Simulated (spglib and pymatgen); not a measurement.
Space group P6/mmm (No. 191); a = 5.399 Å, b = 5.399 Å, c = 3.141 Å, α = 90.00°, β = 90.00°, γ = 120.00°

```
atom  site  symmetry       x       y       z
----  ----  --------  ------  ------  ------
Gd      1a     6/mmm  0.0000  0.0000  0.0000
B       2c      -6m2  0.3333  0.6667  0.0000
Rh      3g       mmm  0.5000  0.5000  0.5000
```

Expand the sites to the full conventional cell.

6 atoms, in fractional coordinates:

| atom | x | y | z |
|---|---|---|---|
| Gd | 0.0000 | 0.0000 | 0.0000 |
| B | 0.3333 | 0.6667 | 0.0000 |
| B | 0.6667 | 0.3333 | 0.0000 |
| Rh | 0.0000 | 0.5000 | 0.5000 |
| Rh | 0.5000 | 0.0000 | 0.5000 |
| Rh | 0.5000 | 0.5000 | 0.5000 |

Structure: Materials Project mp-22117, relaxed with DFT. (spglib and pymatgen; tolerance 0.01 Å.)
